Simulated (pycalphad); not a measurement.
Computed with pycalphad from the COST 507 light-alloy database (1999), at 1 atm. These are 1990s assessments: newer ones move some temperatures and phases.

Molar enthalpy of Al-2.52Sn-0.28Zn (at.%) in equilibrium (SER reference):

```tsv
T (K)	H (kJ/mol)	phases
1100	34.58	liquid
1060	33.31	liquid
1020	32.04	liquid
980	30.78	liquid
940	29.51	liquid
920	28.88	liquid
900	21.76	fcc + liquid
860	16.88	fcc + liquid
820	15.06	fcc + liquid
780	13.70	fcc + liquid
740	12.42	fcc + liquid
700	11.18	fcc + liquid
660	9.98	fcc + liquid
620	8.81	fcc + liquid
580	7.66	fcc + liquid
540	6.54	fcc + liquid
500	5.26	fcc + bct (Sn)
480	4.72	fcc + bct (Sn)
460	4.18	fcc + bct (Sn)
420	3.12	fcc + bct (Sn)
380	2.09	fcc + bct (Sn)
```

Cooling from 920 K to 500 K, across the freezing range, releases 23.6 kJ/mol, or 803 J/g. The slope is 32 J/(mol K) in the liquid and 27 J/(mol K) just below the solidus, where it includes any heat of precipitation. Liquidus 917 K, solidus 500 K. Changes were sought between steps of 20 K, so a narrower field can be missed.
